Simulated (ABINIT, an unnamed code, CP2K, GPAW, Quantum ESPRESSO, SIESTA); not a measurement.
## One structure in several programs: SrHI (P1, 6 atoms in the cell)

Self-consistent single point.

```
CELL_PARAMETERS angstrom
      4.28957     0.00000     0.00000
      0.00000     4.28957     0.00000
      0.00000     0.00000     9.09781
ATOMIC_POSITIONS crystal
  Sr 0.99513 0.49668 0.14169
  Sr 0.49912 0.99991 0.85416
  H  0.50918 0.49842 0.00064
  H  0.99584 0.00235 0.00108
  I  0.99964 0.50069 0.68505
  I  0.50110 0.00195 0.31738
```

All programs got the same cell, k-point mesh and kind of occupations (some realise fixed ones as a very narrow smearing) (in the unnamed code's words: kpoints.mp_grid.grid = 4 4 2; scf.occupations.method = fixed); potentials, basis and cutoffs are each program's usual ones.

```
code                                                                                                                                 model  pressure (GPa)  largest force (eV/Å)  gap on the mesh (eV)  k-points       cutoff
----------------  ------------------------------------------------------------------------------------------------------------------------  --------------  --------------------  --------------------  --------  -----------
SIESTA            LDA PW92, numerical atomic orbitals DZP, PseudoDojo LDA standard norm-conserving potentials (rewritten from UPF to PSML)           -1.14                 0.465                 3.248        23  grid 350 Ry
GPAW                                                                         LDA (Perdew-Wang 92), GPAW PAW datasets LDA (gpaw-data 1.0.1)           -2.45                 0.243                 3.137        20       850 eV
CP2K                                                  LDA (Pade form), GPW, DZVP-MOLOPT-SR-GTH basis, GTH-PADE potentials (GTH_POTENTIALS)           -3.00                 0.221                 3.138        20  grid 500 Ry
ABINIT                                                     LDA (PW92), norm-conserving pseudopotentials (PseudoDojo nc-sr-04 LDA standard)           -2.64                 0.263                 3.131        20        37 Ha
Quantum ESPRESSO                                                    LDA (PW92), PseudoDojo standard norm-conserving (LDA) pseudopotentials           -2.64                 0.263                 3.131        20        75 Ry
unnamed                                                                                        LDA (PW92), default PAW files made with PBE           -2.65                 0.262                 3.132        20      default
```

Size of the force on each atom (eV/Å): Sizes of forces hide their directions.

```csv
code,Sr1,Sr2,H3,H4,I5,I6
SIESTA,0.465,0.144,0.234,0.135,0.139,0.088
GPAW,0.206,0.018,0.139,0.082,0.186,0.243
CP2K,0.143,0.076,0.117,0.072,0.148,0.221
ABINIT,0.196,0.027,0.137,0.081,0.206,0.263
Quantum ESPRESSO,0.196,0.027,0.137,0.081,0.206,0.263
unnamed code,0.197,0.026,0.138,0.081,0.205,0.262
```

Gaps are read on the mesh.

The spread over the programs that give each value: pressure within 1.86 GPa; largest force within 0.244 eV/Å; gap on the mesh within 0.117 eV.

The starting cell comes from a database of computed structures (which also holds hypothetical and non-ambient phases and stackings), without a prior relaxation at this level. Its atoms were displaced at random from the sites of space group no. 129. On the unnamed code's run: Spin-orbit coupling is off.

Task: Why do the programs differ, and what cannot be compared?

Result: Differences of this kind can come from the potentials, where these differ, and from what each basis and cutoff leave unconverged. The valence holds different numbers of electrons (SIESTA 36, GPAW 36, CP2K 36, ABINIT 36, Quantum ESPRESSO 36, the unnamed code 56). The zero of total energies and Fermi levels follows the potentials and each program's conventions, so they are not compared here. SIESTA and CP2K use small atom-centred bases, whose incompleteness enters pressures, forces and empty levels differently from a plane-wave cutoff. The unnamed code's pressure is given at a fixed set of plane waves, as the other plane-wave codes print theirs; with its correction for the finite basis it is -2.61 GPa. The programs reduce the same mesh by symmetry to different extents, which changes the work and not the result. In the pressure, SIESTA (by 1.50) lies more than 1 GPa from the median of the plane-wave programs. In the force vectors, SIESTA (by 0.344) lies more than 0.08 eV/Å from the median of the plane-wave programs.

Left out of this page: FLEUR (stopped by limits of time or memory).

Keys are those of the unnamed code.
